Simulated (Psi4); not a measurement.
Noncovalent pair: CHN (SMILES C#N) (first 3 atoms) with AsH3 (SMILES [AsH3]); geometry from B3LYP-D3(BJ)/def2-TZVP, rigid monomers moved along the line of their centres of mass till N2···As4 is 6.11 Å.
(charge 0, multiplicity 1):
| atom | x (Å) | y (Å) | z (Å) |
|---|---|---|---|
| C | 0.6796 | 0.2139 | -0.3960 |
| N | 1.2349 | 0.0147 | 0.5863 |
| H | 0.1602 | 0.3996 | -1.3091 |
| As | -0.8430 | -0.2270 | 6.3237 |
| H | 0.3799 | 0.6753 | 6.4118 |
| H | 0.0126 | -1.4789 | 6.1888 |
| H | -0.9226 | -0.3708 | 7.8434 |

All values below come from Psi4 with SAPT0/aug-cc-pVDZ.

Question: Which attractive term is largest, and how does the interaction split up?

Answer: electrostatics -0.4, exchange 0.0, induction 0.0, dispersion -0.2, total -0.7 kJ/mol; the largest attraction is electrostatics.
